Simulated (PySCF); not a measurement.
Gas-phase reaction: In(CH3)2NH2 + 3 C3H8 ⇌ In(CH3)3.NH3 + 2 C4H10 (isobutane)

Method: PySCF energies plus ideal-gas RRHO corrections (1 bar). † marks an energy on the PBE0/def2-TZVP geometry and frequencies. All species are closed-shell singlets. B3LYP is the form with VWN-RPA correlation. In: scalar-relativistic def2 core potential, no spin-orbit coupling. Adducts (In(CH3)3.NH3) have no counterpoise correction, and HF, PBE, BLYP, B3LYP and PBE0 lack dispersion. Methyl groups turn as free rotors in In(CH3)2NH2. In(CH3)2NH2, In(CH3)3.NH3: computed as isolated molecules; such fragments, hydroxides, amides, oligomers or adducts are transient or little studied in the gas. The harmonic model lacks anharmonicity and excited electronic states, which grow with temperature; levels with a mode under 35 cm⁻¹ are left out. Internal rotation in C3H8, C4H10 (isobutane) is treated as a harmonic vibration of one conformer, which makes the entropy rough. Soft modes under 120 cm⁻¹ make the harmonic entropy rough for In(CH3)2NH2, In(CH3)3.NH3.

ΔH° and ΔS° at 298 K: B3LYP/def2-TZVP† -4 kJ, -140 J/K; BLYP/def2-TZVP† 7 kJ, -140 J/K; HF/def2-TZVP† -1 kJ, -140 J/K; M06-2X/def2-TZVP† -36 kJ, -140 J/K.

Question: With the heat capacities included, give log10 K (1 bar) at 800, 1400, 1600, 1800, 2500 K from B3LYP/def2-TZVP†, BLYP/def2-TZVP†, HF/def2-TZVP†, M06-2X/def2-TZVP†.

Answer: 
```csv
T (K),B3LYP/def2-TZVP†,BLYP/def2-TZVP†,HF/def2-TZVP†,M06-2X/def2-TZVP†
800,-6.5,-7.2,-6.7,-4.4
1400,-6.0,-6.4,-6.1,-4.8
1600,-5.9,-6.2,-6.0,-4.8
1800,-5.7,-6.1,-5.8,-4.8
2500,-5.4,-5.6,-5.4,-4.7
```
